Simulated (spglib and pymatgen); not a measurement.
Space group Imma (No. 74); a = 4.938 Å, b = 7.578 Å, c = 8.396 Å, α = 90.00°, β = 90.00°, γ = 90.00°

```tsv
atom	site	symmetry	x	y	z
Ca	4e	mm2	0.0000	0.2500	0.5414
Cd	8h	m..	0.0000	0.0479	0.1645
```

All Cd atoms are moved by 0.15 Å along [100], the rest is kept.

Problem. What space group results, and how do the sites split?

Solution. Orthorhombic, point group mm2 (order 4, from 8), Pearson symbol oI12. (No energy is implied.) Sites in one of the equivalent settings:

Space group Ima2 (No. 46); a = 7.5777 Å, b = 8.3957 Å, c = 4.9379 Å, α = β = γ = 90.00°

```tsv
atom	site	symmetry	x	y	z
Ca	4b	m..	0.2500	0.4586	0.0000
Cd	8c	1	0.0479	0.6645	0.4696
```

Coordinates from mp-1444 of the Materials Project (computed, not measured). Worked out with spglib and pymatgen to 0.01 Å.
